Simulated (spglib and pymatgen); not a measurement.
This cell was written in a non-standard basis with a shifted origin.

```
TiGa5Co
1.0
    0.00000    -4.02856     6.44181
    0.00000     4.02856     0.00000
   -4.02856     4.02856    -6.44181
Co Ga Ti
1 5 1
Direct
  0.34965   0.20595   0.85118
  0.64767   0.00397   0.35118
  0.34965   0.20595   0.35118
  0.05163   0.40793   0.35118
  0.14767   0.50397   0.85118
  0.55163   0.90793   0.85118
  0.84965   0.70595   0.85118
```

Q: Reduce this cell to its standard setting and name the space group.

A: Tetragonal, point group 4/mmm, Pearson symbol tP7; the primitive cell holds 7 atoms. Sites, in one of the equivalent choices of origin:

Space group P4/mmm (No. 123); a = b = 4.0286 Å, c = 6.4418 Å, α = β = γ = 90.00°

```json
[
 {"atom": "Ti", "site": "1a", "symmetry": "4/mmm", "x": "0.0000", "y": "0.0000", "z": "0.0000"},
 {"atom": "Ga", "site": "4i", "symmetry": "2mm.", "x": "0.0000", "y": "0.5000", "z": "0.2980"},
 {"atom": "Ga", "site": "1c", "symmetry": "4/mmm", "x": "0.5000", "y": "0.5000", "z": "0.0000"},
 {"atom": "Co", "site": "1b", "symmetry": "4/mmm", "x": "0.0000", "y": "0.0000", "z": "0.5000"}
]
```

Coordinates from mp-1025229 of the Materials Project (computed, not measured). Worked out with spglib and pymatgen to 0.01 Å.
